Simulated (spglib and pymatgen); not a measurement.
# Sr₂DyCu₃(PbO₄)₂ in P4/mmm

```cif
data_Cu3DyO8Pb2Sr2
_chemical_formula_sum 'Sr2 Dy1 Cu3 Pb2 O8'
_space_group_name_H-M_alt 'P4/mmm'
_space_group_IT_number 123
_space_group_name_Hall '-P 4 2'
_cell_length_a 3.83397
_cell_length_b 3.83397
_cell_length_c 16.03081
_cell_angle_alpha 90.000
_cell_angle_beta 90.000
_cell_angle_gamma 90.000
loop_
_atom_site_label
_atom_site_type_symbol
_atom_site_symmetry_multiplicity
_atom_site_Wyckoff_symbol
_atom_site_fract_x
_atom_site_fract_y
_atom_site_fract_z
_atom_site_occupancy
Sr1 Sr 2 g 0.00000 0.00000 0.22038 1
Dy1 Dy 1 a 0.00000 0.00000 0.00000 1
Cu1 Cu 1 b 0.00000 0.00000 0.50000 1
Cu2 Cu 2 h 0.50000 0.50000 0.10350 1
Pb1 Pb 2 h 0.50000 0.50000 0.38689 1
O1 O 4 i 0.00000 0.50000 0.09082 1
O2 O 2 g 0.00000 0.00000 0.38363 1
O3 O 2 h 0.50000 0.50000 0.25034 1
```

**Question.** How many optical modes are there at Γ, of which symmetry, and which show in IR and Raman spectra?

**Answer.** Point group 4/mmm, 16 atoms in the primitive cell, 48 modes. Γ = 6A1g + B1g + 7Eg + 8A2u + B2u + 9Eu. Acoustic: A2u + Eu. IR active: 7A2u + 8Eu. Raman active: 6A1g + B1g + 7Eg. Silent: B2u. (Labels as in phonopy's character tables, standard setting.)

**Question.** Can this crystal be polar, piezoelectric or chiral, and how many independent tensor components has it?

**Answer.** Point group: 4/mmm
Centre of inversion: yes
Chiral (Sohncke) group: no
Spontaneous polarisation: forbidden
Dielectric tensor: 2 independent; non-zero ε11, ε22, ε33
Piezoelectric tensor: all zero
Elastic tensor: 6 independent; non-zero C11, C12, C13, C22, C23, C33, C44, C55, C66

(Cartesian frame: a along x, b in the xy plane; Voigt indices.)

Structure: Materials Project mp-22301, relaxed with DFT. By spglib and pymatgen, symprec 0.01 Å.
